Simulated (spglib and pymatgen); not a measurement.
Simulated powder pattern, Cu Kα1, λ = 1.54056 Å (kinematic, ideal powder, no thermal factors, no anomalous dispersion; the 14 strongest lines at most, above 1 %, up to 2θ = 90°):

```json
[
 {"2θ (°)": "23.33", "I/Imax (%)": "26"},
 {"2θ (°)": "24.00", "I/Imax (%)": "58"},
 {"2θ (°)": "26.54", "I/Imax (%)": "100"},
 {"2θ (°)": "26.77", "I/Imax (%)": "34"},
 {"2θ (°)": "27.22", "I/Imax (%)": "45"},
 {"2θ (°)": "27.85", "I/Imax (%)": "21"},
 {"2θ (°)": "28.44", "I/Imax (%)": "59"},
 {"2θ (°)": "28.69", "I/Imax (%)": "22"},
 {"2θ (°)": "28.85", "I/Imax (%)": "44"},
 {"2θ (°)": "29.56", "I/Imax (%)": "18"},
 {"2θ (°)": "29.62", "I/Imax (%)": "18"},
 {"2θ (°)": "30.79", "I/Imax (%)": "31"},
 {"2θ (°)": "31.02", "I/Imax (%)": "27"},
 {"2θ (°)": "35.22", "I/Imax (%)": "21"}
]
```

Question: To which candidate does the pattern belong?
(A) Tl2S, R3, hexagonal axes (No. 146), a = b = 12.6154 Å, c = 19.1093 Å, α = β = 90.00°, γ = 120.00°
(B) TlS, R-3m, hexagonal axes (No. 166), a = b = 4.0027 Å, c = 21.9106 Å, α = β = 90.00°, γ = 120.00°
(C) TlIn, R-3m, hexagonal axes (No. 166), a = b = 3.4128 Å, c = 16.7263 Å, α = β = 90.00°, γ = 120.00°
(D) Tl4S3, P2₁/c (No. 14), a = 7.9434 Å, b = 13.0919 Å, c = 8.0360 Å, α = γ = 90.00°, β = 103.43°

Answer: D, Tl4S3, P2₁/c (No. 14), a = 7.9434 Å, b = 13.0919 Å, c = 8.0360 Å, α = γ = 90.00°, β = 103.43°

Other candidates: TlS, DFT-relaxed, Materials Project mp-998912; Tl2S, DFT-relaxed, Materials Project mp-556516; TlIn, DFT-relaxed, Materials Project mp-1216527.

The structure is the DFT-relaxed one (GGA, GGA+U or r2SCAN) of Materials Project entry mp-2753. Analysis: spglib and pymatgen, 0.01 Å.
